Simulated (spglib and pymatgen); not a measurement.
Space group F-43m (No. 216); a = b = c = 7.127 Å, α = β = γ = 90.00°

```csv
atom,site,symmetry,x,y,z
Ho,4d,-43m,0.7500,0.7500,0.7500
Cd,4a,-43m,0.0000,0.0000,0.0000
Cu,16e,.3m,0.3741,0.3741,0.3741
```

The cell is strained by +3 % along [110]; perpendicular directions and fractional coordinates are kept.

### Question
Give the symmetry of the changed crystal and its independent sites.

### Answer
Orthorhombic, point group mm2 (order 4, from 24), Pearson symbol oI12. Sites in one of the equivalent settings:

Space group Imm2 (No. 44); a = 5.0392 Å, b = 5.1904 Å, c = 7.1265 Å, α = β = γ = 90.00°

| atom | site | symmetry | x | y | z |
|---|---|---|---|---|---|
| Ho | 2b | mm2 | 0.0000 | 0.5000 | 0.2500 |
| Cd | 2a | mm2 | 0.0000 | 0.0000 | 0.0000 |
| Cu | 4c | .m. | 0.2518 | 0.0000 | 0.3741 |
| Cu | 4d | m.. | 0.5000 | 0.2482 | 0.1259 |

Structure: Materials Project mp-12007, relaxed with DFT. Analysis: spglib and pymatgen, 0.01 Å.
